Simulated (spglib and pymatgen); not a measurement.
Space group Pnma (No. 62); a = 5.6350 Å, b = 7.5673 Å, c = 5.2712 Å, α = β = γ = 90.00°

| atom | site | symmetry | x | y | z |
|---|---|---|---|---|---|
| Tb | 4c | .m. | 0.0718 | 0.2500 | 0.9819 |
| Mn | 4b | -1 | 0.0000 | 0.0000 | 0.5000 |
| O | 4c | .m. | 0.4668 | 0.2500 | 0.1057 |
| O | 8d | 1 | 0.1905 | 0.5537 | 0.1999 |

All O atoms are moved by 0.15 Å along [010], the rest is kept.

### Question
Which space group has the crystal after this change?

### Answer
Orthorhombic, point group mm2 (order 4, from 8), Pearson symbol oP20. (No energy is implied.) Sites in one of the equivalent settings:

Space group Pna2₁ (No. 33); a = 5.6350 Å, b = 5.2712 Å, c = 7.5673 Å, α = β = γ = 90.00°

| atom | site | symmetry | x | y | z |
|---|---|---|---|---|---|
| Tb | 4a | 1 | 0.4282 | 0.4819 | 0.2500 |
| Mn | 4a | 1 | 0.0000 | 0.5000 | 0.0000 |
| O | 4a | 1 | 0.0332 | 0.6057 | 0.2302 |
| O | 4a | 1 | 0.1905 | 0.1999 | 0.4265 |
| O | 4a | 1 | 0.1905 | 0.1999 | 0.0339 |

Coordinates from mp-22055 of the Materials Project (computed, not measured). (spglib and pymatgen; tolerance 0.01 Å.)
